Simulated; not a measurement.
DFT, PBE, plane waves, the program's default PAW files, spin-polarised: La(FeGe)2, supercell, atoms displaced (from the phase in space group 139, mp-20527) (Fe4Ge4La2), 10 atoms, spin-polarised from a ferromagnetic start (4 μB on Fe). Basis and mesh were picked for this test and aren't claimed converged.

| Item | Result |
|---|---|
| cell | 6.19, 6.19, 12.38 Å; 141.5, 141.5, 55.6° |
| distance to the nearest atom | 2.38 to 3.13 Å |
| task | single point |
| k mesh | 4×4×4 |
| hamiltonian.xc | pbe |
| kind of files | paw |
| scf.occupations.method | fermi_dirac |
| scf.occupations.width | 0.05 eV |
| output.forces | true |
| magnetization.spin_polarized | true |
| binding of workers (--pin) | off |
| k-point pools (--kpoint-pools) | 1 |
| memory maximum (--max-ram) | 8GiB |
| accuracy | medium (default) |
| basis.precision | auto (default) |
| basis.xc_grid | 2 (default) |
| scf.eigensolver.kind | auto (default) |
| scf.convergence.dr2_threshold | 1e-07 (default) |
| scf.lower_state_search | light (default) |
| k-points after symmetry (for each spin) | 36 |
| bands at the start | 95 |
| electrons | 142 |
| plane waves at Γ | 3601 |
| cutoff (eV) | 420 |
| FFT grid | 40×45×40 |
| symmetry operations | 1 |

Settings of this run: scf.mixing.algorithm = anderson, scf.mixing.preconditioner = auto, scf.mixing.ndim = 1; 4 threads.

| iteration | dr2 (eV) | Hψ |
|---|---|---|
| 1 | 2.52e1 | 22566 |
| 2 | 3.05e0 | 14766 |
| 3 | 1.09e0 | 8398 |
| 4 | 5.19e-1 | 7633 |
| 5 | 2.96e-1 | 8507 |
| 6 | 2.05e-1 | 8817 |
| 7 | 1.60e-1 | 8501 |
| 8 | 1.30e-1 | 8318 |
| 9 | 1.07e-1 | 8184 |
| 10 | 9.30e-2 | 7992 |
| 11 | 6.63e-2 | 7567 |
| 12 | 4.78e-2 | 7154 |
| 13 | 3.35e-2 | 7253 |
| 14 | 2.28e-2 | 6877 |
| … | … | … |
| 23 | 3.06e-4 | 7022 |
| 24 | 1.86e-4 | 7033 |
| 25 | 1.15e-4 | 7143 |
| 26 | 7.36e-5 | 7110 |
| 27 | 4.83e-5 | 7107 |
| 28 | 3.24e-5 | 6928 |
| 29 | 2.22e-5 | 7000 |
| 30 | 1.55e-5 | 6910 |
| … | … | … |
| 38 | 1.05e-6 | 6868 |
| 39 | 7.47e-7 | 6858 |
| 40 | 5.29e-7 | 6858 |
| 41 | 4.12e-7 | 6845 |
| 42 | 2.74e-7 | 6841 |
| 43 | 1.85e-7 | 6846 |
| 44 | 1.27e-7 | 6847 |
| 45 | 8.77e-8 | 16274 |

It converged after 45 SCF iterations (all cycles of the run, searches included).

Task: Which change of one setting makes this cycle converge in far fewer steps?

Result: One answer among several that fit: scf.mixing.ndim = 4 (17 SCF iterations (all cycles of the run, searches included)) or scf.mixing.ndim = 16 (18 SCF iterations (all cycles of the run, searches included)) or scf.mixing.ndim = not set (19 SCF iterations (all cycles of the run, searches included)), all else kept. With more settings changed, the fewest of all runs of this system: scf.mixing.algorithm = auto (default), scf.mixing.preconditioner = ldos, scf.mixing.ndim = not set (12). The first change moves the result by: energy under 0.001 meV/atom, forces (largest component) 0.051 meV/Å, magnetization under 0.001 μB/atom, absolute magnetization under 0.001 μB/atom. Counts are of single runs.

Keys are those of the program.
